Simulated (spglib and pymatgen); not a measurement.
Space group P2₁/c (No. 14); a = 6.218 Å, b = 9.863 Å, c = 9.314 Å, α = γ = 90.00°, β = 94.37°

| atom | site | symmetry | x | y | z |
|---|---|---|---|---|---|
| K | 4e | 1 | 0.3930 | 0.3067 | 0.0245 |
| H | 4e | 1 | 0.5595 | 0.4590 | 0.2893 |
| As | 4e | 1 | 0.1602 | 0.6122 | 0.2460 |
| As | 4e | 1 | 0.1109 | 0.9019 | 0.0833 |
| O | 4e | 1 | 0.6123 | 0.0586 | 0.3219 |
| O | 4e | 1 | 0.7975 | 0.1880 | 0.0849 |
| O | 4e | 1 | 0.0322 | 0.9830 | 0.2582 |
| O | 4e | 1 | 0.0103 | 0.7323 | 0.1396 |
| O | 4e | 1 | 0.6232 | 0.3739 | 0.3336 |
| O | 4e | 1 | 0.1642 | 0.0707 | 0.0033 |

List all atoms of the conventional cell.

40 atoms, in fractional coordinates:

```json
[
 {"atom": "K", "x": "0.3930", "y": "0.1933", "z": "0.5245"},
 {"atom": "K", "x": "0.3930", "y": "0.3067", "z": "0.0245"},
 {"atom": "K", "x": "0.6070", "y": "0.6933", "z": "0.9755"},
 {"atom": "K", "x": "0.6070", "y": "0.8067", "z": "0.4755"},
 {"atom": "H", "x": "0.4405", "y": "0.5410", "z": "0.7107"},
 {"atom": "H", "x": "0.4405", "y": "0.9590", "z": "0.2107"},
 {"atom": "H", "x": "0.5595", "y": "0.0410", "z": "0.7893"},
 {"atom": "H", "x": "0.5595", "y": "0.4590", "z": "0.2893"},
 {"atom": "As", "x": "0.1602", "y": "0.6122", "z": "0.2460"},
 {"atom": "As", "x": "0.1602", "y": "0.8878", "z": "0.7460"},
 {"atom": "As", "x": "0.8398", "y": "0.1122", "z": "0.2540"},
 {"atom": "As", "x": "0.8398", "y": "0.3878", "z": "0.7540"},
 {"atom": "As", "x": "0.1109", "y": "0.5981", "z": "0.5833"},
 {"atom": "As", "x": "0.1109", "y": "0.9019", "z": "0.0833"},
 {"atom": "As", "x": "0.8891", "y": "0.0981", "z": "0.9167"},
 {"atom": "As", "x": "0.8891", "y": "0.4019", "z": "0.4167"},
 {"atom": "O", "x": "0.3877", "y": "0.5586", "z": "0.1781"},
 {"atom": "O", "x": "0.3877", "y": "0.9414", "z": "0.6781"},
 {"atom": "O", "x": "0.6123", "y": "0.0586", "z": "0.3219"},
 {"atom": "O", "x": "0.6123", "y": "0.4414", "z": "0.8219"},
 {"atom": "O", "x": "0.2025", "y": "0.6880", "z": "0.4151"},
 {"atom": "O", "x": "0.2025", "y": "0.8120", "z": "0.9151"},
 {"atom": "O", "x": "0.7975", "y": "0.1880", "z": "0.0849"},
 {"atom": "O", "x": "0.7975", "y": "0.3120", "z": "0.5849"},
 {"atom": "O", "x": "0.0322", "y": "0.5170", "z": "0.7582"},
 {"atom": "O", "x": "0.0322", "y": "0.9830", "z": "0.2582"},
 {"atom": "O", "x": "0.9678", "y": "0.0170", "z": "0.7418"},
 {"atom": "O", "x": "0.9678", "y": "0.4830", "z": "0.2418"},
 {"atom": "O", "x": "0.0103", "y": "0.7323", "z": "0.1396"},
 {"atom": "O", "x": "0.0103", "y": "0.7677", "z": "0.6396"},
 {"atom": "O", "x": "0.9897", "y": "0.2323", "z": "0.3604"},
 {"atom": "O", "x": "0.9897", "y": "0.2677", "z": "0.8604"},
 {"atom": "O", "x": "0.3768", "y": "0.6261", "z": "0.6664"},
 {"atom": "O", "x": "0.3768", "y": "0.8739", "z": "0.1664"},
 {"atom": "O", "x": "0.6232", "y": "0.1261", "z": "0.8336"},
 {"atom": "O", "x": "0.6232", "y": "0.3739", "z": "0.3336"},
 {"atom": "O", "x": "0.1642", "y": "0.0707", "z": "0.0033"},
 {"atom": "O", "x": "0.1642", "y": "0.4293", "z": "0.5033"},
 {"atom": "O", "x": "0.8358", "y": "0.5707", "z": "0.4967"},
 {"atom": "O", "x": "0.8358", "y": "0.9293", "z": "0.9967"}
]
```

The structure is the DFT-relaxed one (GGA, GGA+U or r2SCAN) of Materials Project entry mp-1198282. Worked out with spglib and pymatgen to 0.01 Å.
